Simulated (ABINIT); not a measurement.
ABINIT 10.0.3, DFT, PBE, plane waves, JTH v2.0 PBE PAW: F2, atoms displaced (from the phase in space group 15, mp-561203), 4 atoms. Basis and mesh were picked for this test and aren't claimed converged.

```
Quantity                                                                  Value
----------------------------------------  -------------------------------------
cell                                      3.01, 3.01, 6.62 Å; 94.1, 94.1, 63.6°
distance to the nearest atom                                     1.42 to 1.49 Å
task                                                                        scf
ecut                                                                    17.5 Ha
pawecutdg                                                                 35 Ha
nband                                                                        16
k mesh (ngkpt)                                                            6×6×4
shiftk                                                                    0×0×0
nstep                                                                       100
tolvrs                                                                    1e-09
occopt                                                                        7
tsmear                                                                 0.002 Ha
prtwf                                                                         0
prtden                                                                        0
paral_kgb                                                                     1
ranks over k-points and spins (np_spkpt)                                      2
ranks over bands (npband)                                                     1
ranks over FFT planes (npfft)                                                 1
bands a rank in one block (bandpp)                                           16
wfoptalg                                                                    114
nline                                                               4 (default)
kptopt                                                              1 (default)
k-points after symmetry                                                      76
bands                                                                        16
symmetry operations                                                           1
```

Settings of this run: diemac = 12, dielng = 1.07748, iscf = 17, iprcel = 0, npulayit = 2, diemix = 0.7; 2 ranks.

```
iteration  deltaE (Ha)     residm      nres2
---------  -----------  ---------  ---------
1           -9.727E+01  9.866E-05  3.710E+01
2            5.849E-02  6.251E-12  2.696E+00
3            4.124E-03  1.009E-09  1.941E-02
4           -2.162E-05  7.612E-12  1.704E-02
5            2.109E-05  3.560E-12  1.967E-03
6            1.097E-06  3.410E-13  2.146E-04
7            2.800E-07  8.979E-14  8.950E-05
8            2.210E-07  3.434E-14  5.438E-05
9            1.690E-07  1.092E-14  2.407E-05
10           4.773E-08  3.372E-15  6.752E-06
11           6.482E-08  1.620E-15  2.806E-06
12           3.395E-08  1.444E-15  1.892E-06
13           1.023E-08  5.515E-16  1.036E-06
14           2.878E-09  1.678E-16  6.065E-07
15           4.321E-09  1.117E-16  2.037E-07
16           2.708E-09  5.609E-17  1.127E-07
17           1.178E-09  3.250E-17  6.576E-08
18           6.182E-10  2.011E-17  4.948E-08
19           8.188E-11  1.014E-17  1.981E-08
20           1.848E-10  3.225E-18  8.448E-09
21           9.241E-11  1.864E-18  4.739E-09
22           7.246E-11  2.261E-18  2.434E-09
23           1.103E-11  9.141E-19  2.119E-09
24           1.187E-11  3.230E-19  6.539E-10
```

It converged after 24 SCF iterations.

Task: The cycle is slow. Which setting should be changed?

Result: One answer among several that fit: npulayit = 7 (default) (12 SCF iterations), all else kept. The first change moves the result by: energy under 0.001 meV/atom, forces (largest component) 0.025 meV/Å, pressure under 0.001 GPa. Counts are of single runs.
